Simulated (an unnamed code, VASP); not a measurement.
# Mg2Se in two plane-wave programs, part 2 of 2

Aim: how closely do two programs agree when they are given the same cell, functional and k mesh? The cell is invented: As first built, before any earlier steps moved the atoms (in the runner's words): it takes the Cu2Se structure with some of its atoms replaced by other elements, volume scaled by an estimate. It may not be a known or stable phase. The cell is taken from a series of VASP runs on this material, whose earlier steps may have relaxed, scaled or displaced it; both programs get it as it stands.

VASP 6.6.1 and the unnamed code.

So far. Step 2 (VASP: band structure, r2SCAN): Within 0.02 Å the cell has space group P-3m1; at a tight tolerance a small distortion makes it P-1. Spin-orbit coupling is off here; it would split degenerate levels.

### 5. The unnamed code: single point, revPBE, volume scaled by 0.98

Level of this step: the unnamed code beside VASP: Kohn-Sham DFT, plane waves, revPBE (unnamed code).

A single point gives forces, pressure and levels at one fixed geometry, so differences don't come from the geometry; what else differs is listed under the comparison. The cell compared in this pair holds 70.94 Å³, against 72.39 Å³ for the pair before.

The cell is a member of a volume series, scaled by 0.98 from a relaxed one, so a pressure remains.

input.yaml reads:

```yaml
crystal:
  lattice:
    - [3.789391596, 0.0, 0.0]
    - [1.8920532784, 3.2852256461, 0.0]
    - [0.0035853638, 0.0029421202, 5.6987398331]
  atoms:
    - { symbol: Se, position: [0.0, 0.5, 0.5] }
    - { symbol: Mg, position: [0.333100167, 0.835188667, 0.217200444] }
    - { symbol: Mg, position: [0.666899833, 0.164811333, 0.782799556] }
hamiltonian:
  xc: revpbe
  pseudopotentials: { kind: paw }
kpoints:
  mp_grid: { grid: [7, 7, 4] }
scf:
  occupations: { method: fermi_dirac, width: 0.05 }
  n_extra_bands: 4
output:
  forces: true
  stress: true
  eigenvalues: true
  write_density: true
  write_potential: true
  elf: true
  volumetric_format: npy
```

On the command line:

```console
> dft run input.yaml --threads 2 --pin off --max-ram 4608MiB --backend cpu --events-out ev --progress --plain --runs-dir out
```

Numbers of over 12 decimals in the logs are rounded to 6 here.

Output:

```text
[...]
Crystal: 3 atoms, lattice volume = 70.944 Å³
Basis set: ecut = 420 eV, 1399 PW (Γ), exchange–correlation on 54×54×80 points (8 copies of the dense FFT grid, shifted against one another)
Bands: 22, of which v1, the nominal top of the filled ones, is band 18 counted from 1 (17 counted from 0)
Symmetry: 2 space group operations
[...]
k-points: 99 of 196
[...]
P = ⅓ Tr σ = 1.0454 GPa (10.454 kbar)
--- Band table (eV; the first three rows and the last of 99) ---
  k-point 0: bands = [... 14 lower, 1.9027, 3.0046, 5.2530, 5.2704, 9.8113, 12.1574, 12.4281, 12.4355]
  k-point 1: bands = [... 14 lower, 1.0878, 4.4274, 5.2634, 5.2809, 9.2660, 11.2870, 12.5979, 12.6060]
  k-point 2: bands = [... 14 lower, 0.6682, 5.2739, 5.2914, 6.0095, 7.8816, 10.9903, 12.8369, 12.8472]
  k-point 98: bands = [... 14 lower, 1.2866, 3.0454, 3.4919, 5.9405, 7.3738, 9.7401, 10.1612, 10.8096]
[key lines of the parts left out:]
SCF converged after 8 iterations
Free energy (F): -9327.056323 eV
Fermi energy:    6.791137 eV
```

Elapsed: 9.1 s, on 2 threads of Arm Neoverse N1, shared host; peak memory 0.41 GiB; 17 s of CPU time.

The run ends at a pressure of 1.05 GPa, with forces up to 0.052 eV/Å.

### 6. VASP: single point, revPBE, volume scaled by 0.98

The same cell, functional, mesh and smearing now go to VASP, with its own data sets and cutoff.

INCAR reads:

```
SYSTEM = Mg2Se
PREC = Accurate
ENCUT = 400
EDIFF = 1E-06
NELM = 100
ISMEAR = -1
SIGMA = 0.05
LREAL = .FALSE.
ALGO = Normal
GGA = RE
NBANDS = 11
LORBIT = 11
LWAVE = .FALSE.
LCHARG = .FALSE.
ISIF = 2
```

POSCAR reads:

```
Mg2Se
1.0
    3.7893915960      0.0000000000      0.0000000000
    1.8920532784      3.2852256461      0.0000000000
    0.0035853638      0.0029421202      5.6987398331
Se Mg
1 2
Direct
    0.0000000000      0.5000000000      0.5000000000
    0.3331001670      0.8351886670      0.2172004440
    0.6668998330      0.1648113330      0.7827995560
```

KPOINTS reads:

```
Automatic mesh
0
Gamma
7 7 4
0 0 0
```

Potentials, in the order of the species: Se and Mg (PBE family, release 64).

On the command line:

```console
> mpirun -np 1 vasp_std
```

Output:

```text
[banner, memory and clock lines left out]
running    1 mpi-ranks, on    1 nodes
[...]
[... a notice as in an earlier step ...]

 LDA part: xc-table for (Slater+PW92), standard interpolation
 POSCAR, INCAR and KPOINTS ok, starting setup
[...]
entering main loop
       N       E                     dE             d eps       ncg     rms          rms(c)
DAV:   1     0.247770883725E+02    0.24777E+02   -0.31544E+03  2178   0.571E+02
DAV:   2    -0.602065062441E+01   -0.30798E+02   -0.28730E+02  2723   0.903E+01
DAV:   3    -0.822409159432E+01   -0.22034E+01   -0.21986E+01  2690   0.271E+01
DAV:   4    -0.824081664588E+01   -0.16725E-01   -0.16723E-01  2539   0.292E+00
[...]
DAV:  10    -0.792074874268E+01   -0.68389E-05   -0.65754E-04  2529   0.121E-01    0.316E-02
DAV:  11    -0.792073913319E+01    0.96095E-05   -0.51338E-05  2484   0.353E-02    0.120E-02
DAV:  12    -0.792073969353E+01   -0.56034E-06   -0.64435E-06  2522   0.130E-02
   1 F= -.79207397E+01 E0= -.79187426E+01  d E =-.399413E-02
```

OUTCAR, selected parts (step 6):

```text
  Total        0.3762428      0.3910861      0.4147237      0.0014688      0.0155616     -0.0000169
  in kB        8.4969923      8.8322100      9.3660381      0.0331704      0.3514396     -0.0003826
  external PRESSURE =       8.8984135 kB  Pullay stress =       0.0000000 kB

 POSITION                                       TOTAL-FORCE (eV/Angst)
 -----------------------------------------------------------------------------------
      0.94782      1.64408      2.84937        -0.000000      0.000000      0.000000
      2.84325      2.74442      1.23777        -0.003044     -0.010228     -0.050380
      2.84178      0.54375      4.46097         0.003044      0.010228      0.050380
 -----------------------------------------------------------------------------------
    total drift:                               -0.000000      0.000000      0.000000

  FREE ENERGIE OF THE ION-ELECTRON SYSTEM (eV)
  ---------------------------------------------------
  free  energy   TOTEN  =        -7.9207396935 eV

  energy  without entropy=       -7.9167455629  energy(sigma->0) =       -7.91874263

[... 3 further parts left out ...]
[key lines of the parts left out:]
E-fermi :   3.2192
```

The gap is read on the k-mesh alone, so it is an upper bound where the band edges lie off the mesh. The gap is under twice the smearing width, so the edge states are partly filled and the run can't tell a small gap from a semimetal. The scan keeps the cell's shape and the fractional positions fixed.

### 7. Comparison

What differs besides the data sets and the points named for the pairs above, as far as they apply: the cutoff is 420 eV in the unnamed code and 400 eV in VASP; the unnamed code makes its cores anew for this functional, VASP keeps those of its PBE data sets; VASP leaves aspherical gradient terms in its spheres out (LASPH is not set), the unnamed code keeps them. Total energies have different zeros and are not compared.

Both answers:

| quantity | unnamed code | VASP | difference |
| --- | --- | --- | --- |
| pressure (GPa) | 1.05 | 0.89 | +0.16 |

Forces (eV/Å; atoms numbered as in POSCAR):

| atom | unnamed code x, y, z | VASP x, y, z |
| --- | --- | --- |
| Se1 | 0.000, 0.000, 0.000 | 0.000, 0.000, 0.000 |
| Mg2 | -0.003, -0.010, -0.051 | -0.003, -0.010, -0.050 |
| Mg3 | 0.003, 0.010, 0.051 | 0.003, 0.010, 0.050 |

The forces differ by 0.1 meV/Å r.m.s., which is 0.4 % of the r.m.s. force of 0.02 eV/Å (both taken over all components).

### 8. VASP: single point, revPBE, volume scaled by 1.06

A single point gives forces, pressure and levels at one fixed geometry, so differences don't come from the geometry; what else differs is listed under the comparison. The cell compared in this pair holds 76.73 Å³, against 70.94 Å³ for the pair before.

INCAR is that of step 6.

POSCAR reads:

```
Mg2Se
1.0
    3.8898192163      0.0000000000      0.0000000000
    1.9421970557      3.3722917055      0.0000000000
    0.0036803842      0.0030200932      5.8497695870
Se Mg
1 2
Direct
    0.0000000000      0.5000000000      0.5000000000
    0.3331001670      0.8351886670      0.2172004440
    0.6668998330      0.1648113330      0.7827995560
```

KPOINTS is that of step 6.

On the command line:

```console
> mpirun -np 1 vasp_std
```

Output:

```text
[... set-up lines as in an earlier step ...]
 entering main loop
       N       E                     dE             d eps       ncg     rms          rms(c)
DAV:   1     0.239487093734E+02    0.23949E+02   -0.30915E+03  2178   0.563E+02
DAV:   2    -0.599117575554E+01   -0.29940E+02   -0.28057E+02  2736   0.880E+01
DAV:   3    -0.823879738024E+01   -0.22476E+01   -0.22416E+01  2620   0.269E+01
DAV:   4    -0.825725132592E+01   -0.18454E-01   -0.18451E-01  2627   0.304E+00
[...]
DAV:  10    -0.789329970462E+01    0.20457E-04   -0.95236E-04  2460   0.139E-01    0.344E-02
DAV:  11    -0.789329114441E+01    0.85602E-05   -0.56419E-05  2534   0.386E-02    0.158E-02
DAV:  12    -0.789329152257E+01   -0.37817E-06   -0.78019E-06  2504   0.140E-02
   1 F= -.78932915E+01 E0= -.78910506E+01  d E =-.448187E-02
```

Hardware: 1 MPI rank of Intel Xeon Platinum 8488C (Sapphire Rapids), shared host.

From OUTCAR (step 8):

```text
  Total       -1.0159030     -1.0047363     -1.1872870      0.0006672      0.0148393      0.0018000
  in kB      -21.2114097    -20.9782544    -24.7897982      0.0139308      0.3098358      0.0375819
  external PRESSURE =     -22.3264874 kB  Pullay stress =       0.0000000 kB

 POSITION                                       TOTAL-FORCE (eV/Angst)
 -----------------------------------------------------------------------------------
      0.97294      1.68766      2.92488         0.000000      0.000000      0.000000
      2.91860      2.81716      1.27057        -0.001941     -0.006935      0.138853
      2.91710      0.55816      4.57920         0.001941      0.006935     -0.138853
 -----------------------------------------------------------------------------------
    total drift:                                0.000000      0.000000      0.000000

  FREE ENERGIE OF THE ION-ELECTRON SYSTEM (eV)
  ---------------------------------------------------
  free  energy   TOTEN  =        -7.8932915226 eV

  energy  without entropy=       -7.8888096480  energy(sigma->0) =       -7.89105059

[... 1 part as in an earlier step ...]

[... 2 further parts left out ...]
[key lines of the parts left out:]
E-fermi :   2.7218
```

The run ends at a pressure of -2.23 GPa, with forces up to 0.14 eV/Å.

### 9. The unnamed code: single point, revPBE, volume scaled by 1.06

The same cell, functional, mesh and smearing now go to the unnamed code, which takes its cutoff from its data sets.

The cell is a member of a volume series, scaled by 1.06 from a relaxed one, so a pressure remains.

input.yaml: that of step 5 with these lines changed.

```diff
@@ -2,5 +2,5 @@
   lattice:
-    - [3.789391596, 0.0, 0.0]
-    - [1.8920532784, 3.2852256461, 0.0]
-    - [0.0035853638, 0.0029421202, 5.6987398331]
+    - [3.8898192163, 0.0, 0.0]
+    - [1.9421970557, 3.3722917055, 0.0]
+    - [0.0036803842, 0.0030200932, 5.849769587]
   atoms:
```

On the command line:

```console
> dft run input.yaml --threads 2 --pin off --max-ram 4608MiB --backend cpu --events-out ev --progress --plain --runs-dir out
```

Output:

```text
[...]
Crystal: 3 atoms, lattice volume = 76.735 Å³
Basis set: ecut = 420 eV, 1519 PW (Γ), exchange–correlation on 54×54×80 points (8 copies of the dense FFT grid, shifted against one another)
Bands: 22, of which v1, the nominal top of the filled ones, is band 18 counted from 1 (17 counted from 0)
Symmetry: 2 space group operations
[...]
k-points: 99 of 196
[...]
P = ⅓ Tr σ = -2.0886 GPa (-20.886 kbar)
--- Band table (eV; the first three rows and the last of 99) ---
  k-point 0: bands = [... 14 lower, 1.4265, 2.3752, 4.5198, 4.5361, 8.8072, 10.9591, 11.5070, 11.5126]
  k-point 1: bands = [... 14 lower, 0.6485, 3.7260, 4.5290, 4.5453, 8.1656, 10.3894, 11.6817, 11.6883]
  k-point 2: bands = [... 14 lower, 0.2581, 4.5383, 4.5546, 5.2452, 6.7938, 10.2108, 11.9387, 11.9490]
  k-point 98: bands = [... 14 lower, 0.8922, 2.5087, 2.9294, 5.2109, 6.5688, 8.8941, 9.1830, 9.9486]
[key lines of the parts left out:]
SCF converged after 8 iterations
Free energy (F): -9327.033630 eV
Fermi energy:    6.026276 eV
```

Run time: 9.4 s. Hardware: 2 threads; peak memory 0.42 GiB.

The run ends at a pressure of -2.09 GPa, with forces up to 0.14 eV/Å.

### 10. Differences

The two programs side by side:

| quantity | unnamed code | VASP | difference |
| --- | --- | --- | --- |
| pressure (GPa) | -2.09 | -2.23 | +0.14 |

Forces (eV/Å; atoms numbered as in POSCAR):

| atom | unnamed code x, y, z | VASP x, y, z |
| --- | --- | --- |
| Se1 | 0.000, 0.000, 0.000 | 0.000, 0.000, 0.000 |
| Mg2 | -0.002, -0.007, 0.138 | -0.002, -0.007, 0.139 |
| Mg3 | 0.002, 0.007, -0.138 | 0.002, 0.007, -0.139 |

The forces differ by 0.5 meV/Å r.m.s., which is 0.8 % of the r.m.s. force of 0.07 eV/Å (both taken over all components).

### 11. Results

```
r.m.s. difference of levels near the Fermi level (band structure, r2SCAN) : 5.6 meV
difference in pressure (single point, revPBE, volume scaled by 0.98)      : 0.16 GPa
r.m.s. force difference (single point, revPBE, volume scaled by 1.06)     : 0.54 meV/Å
```

What this shows: The difference in pressure is 0.16 GPa (single point, revPBE, volume scaled by 0.98), within the 1 GPa picked in this series as the mark of a large difference. 1 further run of this series is not shown here. How closely two codes agree says nothing of how well the functional describes the real material.

[Lines on the potential files, build, host, timing and source positions are cut from VASP's logs without a mark.]

[Logs are printed without paths, hosts, clocks, repeated set-up lines and the standing remarks that a program may print on its own settings, such as how far it seeks lower states.]

[Hosts, paths, dates, database ids (printed as entryN), source tags and the programs' standing remarks are cut or masked in the printed files.]
